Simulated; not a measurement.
A thermal frame of Al (fcc), cell Al108, begun in the crystal structure [in the run: it stayed crystalline]. Computed with PBE (plane waves, PAW).

```
Property                                           Value
-----------------  -------------------------------------
plane-wave cutoff                                 420 eV
k-points                      one point, (1/4, 1/4, 1/4)
spin               not polarised; no spin-orbit coupling
```

A check of the k-sampling: on the last frame of the same run a denser mesh moved the PBE forces by 0.026 eV/Å rms, the static pressure by 0.13 GPa and the free energy by -4 meV/atom.

```xyz
108
Lattice="12.2073 0.0000 0.0000 0.0000 12.2073 0.0000 0.0000 0.0000 12.2073" Properties=species:S:1:pos:R:3:forces:R:3 pbc="T T T"
Al    0.1161   -0.0790   -0.0200   0.367   0.116   0.083
Al    0.2150    2.0921    1.8513   0.020  -0.017   0.124
Al    2.2946    0.0428    1.9583  -0.099  -0.194  -0.236
Al    2.1245    2.0521   -0.2358   0.375  -0.258   0.765
Al    0.2609    0.1632    3.7919  -0.438  -0.642   0.756
Al    0.1182    2.0285    6.0734  -0.008  -0.095  -0.415
Al    2.1846   -0.1044    6.1845  -0.191   0.128  -0.120
Al    2.1822    1.8777    4.0019   0.320   0.756   0.297
Al   -0.0083   -0.0058    7.9531   0.500  -0.338   0.259
Al    0.1024    1.9001   10.1256  -0.017   0.110  -0.308
Al    2.1362   -0.0733   10.2113   0.018   0.023  -0.366
Al    2.1317    1.9493    8.1984   0.291  -0.346  -0.166
Al    0.1690    4.0394   -0.2094   0.120   0.377   0.452
Al   -0.0222    6.1290    2.1377   0.357  -0.093  -0.541
Al    2.1124    4.1545    1.9595  -0.036  -0.310  -0.062
Al    2.2528    6.0820   -0.0110  -0.606  -0.181  -0.138
Al    0.0975    4.0583    4.0487  -0.022  -0.141   0.013
Al    0.0006    6.2075    6.1244   0.272  -0.412   0.290
Al    2.2059    3.8964    6.0816  -0.061  -0.037  -0.402
Al    2.0419    5.9879    4.1590   0.271   0.136  -0.168
Al    0.2189    3.8956    8.0139  -0.264   0.499   0.101
Al    0.2539    6.1931   10.1062  -0.253  -0.437  -0.173
Al    2.3152    3.9679   10.1457  -0.271   0.440  -0.233
Al    2.2235    5.9006    7.9839  -0.467   0.259   0.556
Al    0.1209    8.1733   -0.1745  -0.156   0.048   0.598
Al    0.2654   10.1446    2.1713  -0.345   0.080  -0.425
Al    2.0916    8.1582    2.0017  -0.354  -0.643   0.291
Al    2.1979   10.0867    0.0909  -0.243   0.404  -0.435
Al    0.1640    8.0150    4.1424  -0.034   0.589  -0.175
Al    0.0818   10.0208    6.0363   0.161   0.253  -0.074
Al    2.2863    8.0086    6.2209  -0.653   0.421  -0.327
Al    2.2186   10.1757    4.1616  -0.316   0.031   0.197
Al    0.0129    8.1832    8.1298   0.523  -0.494  -0.033
Al    0.2300   10.2295   10.0772  -0.423  -0.277   0.298
Al    2.1355    8.1100   10.2193   0.297   0.043  -0.257
Al    2.1669   10.0950    8.2361   0.042   0.039  -0.447
Al    4.1379   -0.0366   -0.2454   0.349   0.045   0.811
Al    4.1377    2.0301    1.9651   0.227  -0.125  -0.133
Al    6.2394   -0.0344    2.0449  -0.356  -0.074  -0.102
Al    6.3741    1.8699   -0.0261  -0.466  -0.010  -0.036
Al    4.2834    0.0140    4.1502  -0.161  -0.017  -0.317
Al    4.2277    1.8734    6.1305  -0.135   0.237   0.025
Al    6.3062   -0.0510    6.1282  -0.069  -0.023  -0.064
Al    6.2737    2.0823    4.0567  -0.415  -0.382  -0.231
Al    4.2304   -0.1152    8.2697  -0.112   0.302  -0.277
Al    4.3168    2.0111   10.1146   0.017  -0.179  -0.084
Al    6.2739   -0.1063   10.1637   0.102   0.060   0.004
Al    6.4123    1.9880    8.0585  -0.376  -0.003   0.345
Al    4.3644    3.9547   -0.0470  -0.474  -0.014   0.004
Al    4.1304    6.0747    1.9071   0.402  -0.089   0.533
Al    6.3463    3.8300    1.9094  -0.139   0.613   0.233
Al    6.2408    5.9227    0.0046   0.101   0.457  -0.002
Al    4.1231    4.0422    3.9065   0.179  -0.087   0.211
Al    4.1554    6.0152    6.0628   0.345  -0.020  -0.318
Al    6.1699    4.0160    5.9116   0.009   0.269   0.365
Al    6.1765    6.0645    3.9221  -0.160  -0.076   0.017
Al    4.1881    3.9245    8.0396   0.365   0.028   0.082
Al    4.1657    6.0533   10.1298   0.127  -0.061   0.111
Al    6.3028    3.9467   10.1471  -0.119  -0.055  -0.188
Al    6.1645    5.9541    8.1112   0.131   0.120  -0.079
Al    4.0627    8.0992    0.1144   0.676   0.067  -0.640
Al    4.0388   10.1147    2.1639   0.544   0.403  -0.508
Al    6.1967    8.2183    1.9091  -0.182  -0.628   0.277
Al    6.1213   10.1032    0.0156   0.040   0.130  -0.203
Al    4.0208    8.0997    3.9679   0.461  -0.303   0.406
Al    4.2219   10.1998    6.1718   0.052  -0.222  -0.124
Al    6.1214    8.1597    6.1101   0.073  -0.122  -0.169
Al    6.1400   10.2165    3.9502   0.349  -0.325   0.499
Al    4.1408    8.0515    8.1796   0.215  -0.054  -0.009
Al    4.2241   10.0148   10.1514  -0.098   0.039   0.278
Al    6.2193    7.9722   10.0871   0.007   0.068   0.375
Al    6.2100   10.1225    8.1914   0.167  -0.173  -0.213
Al    8.2267   -0.1994    0.0975   0.233   0.239  -0.345
Al    8.2377    1.8702    2.1010   0.530   0.207  -0.354
Al   10.4409    0.0259    1.9803  -0.428  -0.032   0.013
Al   10.3155    1.9924   -0.0819   0.029  -0.113   0.174
Al    8.3164    0.0018    4.0528  -0.239  -0.285  -0.049
Al    8.1758    2.0896    6.0075   0.644  -0.120   0.232
Al   10.3620   -0.0272    5.8503  -0.017  -0.129   0.431
Al   10.2878    2.0615    4.0679   0.191   0.058  -0.150
Al    8.3095   -0.1534    8.1582   0.147   0.013   0.038
Al    8.3515    1.8349   10.2583  -0.057   0.083  -0.504
Al   10.3897   -0.0940   10.1672  -0.406  -0.044  -0.289
Al   10.2355    1.8324    8.0167  -0.168   0.659   0.083
Al    8.3783    3.9371   -0.1551   0.121   0.144   0.428
Al    8.3297    5.9065    2.0270  -0.169   0.292  -0.294
Al   10.4026    3.9555    1.9284  -0.281   0.243  -0.041
Al   10.3290    6.2040   -0.0487   0.079  -0.586   0.082
Al    8.3583    4.0374    3.9725  -0.237   0.127   0.107
Al    8.1333    6.0674    6.1440  -0.367  -0.134  -0.163
Al   10.2283    4.2853    5.9739   0.205  -0.677   0.481
Al   10.1650    6.2777    4.1173   0.080  -0.653  -0.612
Al    8.3868    4.0299    8.2634  -0.081  -0.314  -0.530
Al    8.2189    5.9346   10.1921   0.216   0.487  -0.004
Al   10.5784    4.0945    9.9909  -0.602  -0.019   0.125
Al   10.1415    6.2368    8.1250   0.599  -0.582   0.047
Al    8.2641    8.0267    0.0489  -0.229  -0.062  -0.137
Al    8.3389   10.0713    1.9776  -0.151   0.229   0.279
Al   10.3068    8.1740    2.0222   0.109  -0.052  -0.125
Al   10.3428   10.2304   -0.0664   0.066  -0.473   0.174
Al    8.0464    8.0747    3.9928   0.245   0.207   0.112
Al    8.2815   10.1738    6.0897  -0.062  -0.134  -0.142
Al   10.0332    8.0292    6.0001   0.487   0.808   0.295
Al   10.3235   10.1712    3.9561  -0.027  -0.133   0.210
Al    8.2557    8.0990    8.1317  -0.536   0.160  -0.018
Al    8.2397    9.9987   10.2335  -0.052   0.364  -0.126
Al   10.1664    8.0959   10.1553   0.393   0.082   0.027
Al   10.3906   10.0479    8.0657  -0.609   0.504   0.086
```

Q: At which temperature was this frame sampled?
A. 1470 K
B. 510 K
C. 870 K
D. 300 K

A: D, 300 K. The rms force component is 0.31 eV/Å.
